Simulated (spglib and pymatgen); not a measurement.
```yaml
crystal:
  lattice:
    - [9.89390, 0.00000, 0.00000]
    - [-4.94695, 8.56837, 0.00000]
    - [0.00000, 0.00000, 6.22648]
  atoms:
    - { symbol: Gd, position: [0.85863, 0.21726, 0.26757] }
    - { symbol: Gd, position: [0.64137, 0.85863, 0.76757] }
    - { symbol: Gd, position: [0.78274, 0.64137, 0.26757] }
    - { symbol: Gd, position: [0.14137, 0.78274, 0.76757] }
    - { symbol: Gd, position: [0.35863, 0.14137, 0.26757] }
    - { symbol: Gd, position: [0.21726, 0.35863, 0.76757] }
    - { symbol: Cu, position: [0.00000, 0.00000, 0.66739] }
    - { symbol: Cu, position: [0.00000, 0.00000, 0.16739] }
    - { symbol: Sn, position: [0.33333, 0.66667, 0.33398] }
    - { symbol: Sn, position: [0.66667, 0.33333, 0.83398] }
    - { symbol: S, position: [0.56849, 0.08453, 0.01356] }
    - { symbol: S, position: [0.48396, 0.56849, 0.51356] }
    - { symbol: S, position: [0.91547, 0.48396, 0.01356] }
    - { symbol: S, position: [0.43151, 0.91547, 0.51356] }
    - { symbol: S, position: [0.51604, 0.43151, 0.01356] }
    - { symbol: S, position: [0.08453, 0.51604, 0.51356] }
    - { symbol: S, position: [0.33333, 0.66667, 0.94939] }
    - { symbol: S, position: [0.66667, 0.33333, 0.44939] }
    - { symbol: S, position: [0.15153, 0.25853, 0.19671] }
    - { symbol: S, position: [0.89300, 0.15153, 0.69671] }
    - { symbol: S, position: [0.74147, 0.89300, 0.19671] }
    - { symbol: S, position: [0.84847, 0.74147, 0.69671] }
    - { symbol: S, position: [0.10700, 0.84847, 0.19671] }
    - { symbol: S, position: [0.25853, 0.10700, 0.69671] }
```

Problem. Give it as an XYZ file.

Solution. 
```xyz
24
Lattice="9.8939 0.0000 0.0000 -4.9470 8.5684 0.0000 0.0000 0.0000 6.2265" Properties=species:S:1:pos:R:3 pbc="T T T"
Gd     7.4204     1.8616     1.6660
Gd     2.0981     7.3571     4.7793
Gd     4.5715     5.4955     1.6660
Gd    -2.4735     6.7068     4.7793
Gd     2.8489     1.2113     1.6660
Gd     0.3754     3.0729     4.7793
Cu     0.0000     0.0000     4.1555
Cu     0.0000     0.0000     1.0423
Sn     0.0000     5.7122     2.0795
Sn     4.9470     2.8561     5.1928
S      5.2064     0.7243     0.0844
S      1.9760     4.8710     3.1977
S      6.6634     4.1467     0.0844
S     -0.2595     7.8441     3.1977
S      2.9710     3.6973     0.0844
S     -1.7165     4.4216     3.1977
S      0.0000     5.7122     5.9114
S      4.9470     2.8561     2.7981
S      0.2203     2.2152     1.2248
S      8.0856     1.2984     4.3381
S      2.9184     7.6516     1.2248
S      4.7267     6.3532     4.3381
S     -3.1387     7.2700     1.2248
S      2.0285     0.9168     4.3381
```

The structure is the DFT-relaxed one (GGA, GGA+U or r2SCAN) of Materials Project entry mp-556782. Worked out with spglib and pymatgen to 0.01 Å.
